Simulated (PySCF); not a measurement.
Gas-phase reaction: 3 CF2 + CF4 = 2 C2F5

Computed with PySCF and rigid-rotor harmonic-oscillator thermochemistry at 1 bar. † marks an energy on the PBE0/def2-TZVP geometry and frequencies; other levels use their own. CCSD(T) freezes the core. Open shells (unrestricted): C2F5 (multiplicity 2); the rest are closed-shell singlets. B3LYP is the form with VWN-RPA correlation. C2F5: computed as isolated molecules; such fragments, hydroxides, amides, oligomers or adducts are transient or little studied in the gas. CCSD(T) isn't extrapolated to the basis-set limit.

PBE/def2-SVP gives ΔH°(298 K) = -364 kJ.

**Question.** What do HF/def2-TZVP†, CCSD(T)/def2-SVP†, B3LYP/def2-TZVP† give?

**Answer.** HF/def2-TZVP†: -304 kJ; CCSD(T)/def2-SVP†: -288 kJ; B3LYP/def2-TZVP†: -287 kJ. For scale, ΔH°(298 K) is -364 kJ at this level, -269 kJ at ωB97M-V/def2-TZVP†, and runs from -418 to -248 kJ over the 18 levels computed († marks an energy on the PBE0/def2-TZVP geometry).
